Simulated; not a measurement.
# Number of C neighbours of metal in related cells

A. NbC (rock salt, Fm-3m)
B. Cr23C6 (Fm-3m)

Computed with an electronic-structure code (plane waves, PAW), the program's default PAW set. Each column's cells are at rest at that level. No structure search was made; lower ones may exist. Larger cells are relaxed from a start prepared with the learned potential CHGNet, on a coarser mesh till forces fall under 0.03 eV/Å, which some starts already meet. Atoms count as bonded under 1.18 times the sum of their covalent radii (1.35 for H and a metal); two metal atoms count in their first shell alone, and not where both have two or more other neighbours (but for close pairs of Ga, In, Hg or Tl). Mixed cases give the mean and the count of atoms with each number.

```
system                                   PBE
------  ------------------------------------
A                                          6
B       2.09 (3 with 0, 12 with 2, 8 with 3)
```

With PBE the value of A exceeds that of B by 3.91.

The program is a first-principles code.
